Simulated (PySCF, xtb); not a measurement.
Te(Cl)(SeH) (ClHSeTe), SMILES [SeH][Te]Cl. The values are those of a single conformer.

Harmonic wavenumbers (cm⁻¹) from GFN2-xTB in xtb 6.7.1 at its own minimum, in rising order: 100, 253, 258, 346, 641, 1957.

What does PBE0-D3(BJ)/def2-SVP in PySCF give at its own minimum? (An estimate is asked for; the answer gives what the named calculation found.)

101, 256, 326, 356, 706, 2416. Paired by order, the mean absolute difference is 101 cm⁻¹ and the zero-point energies are 5.1 and 5.9 kcal/mol.
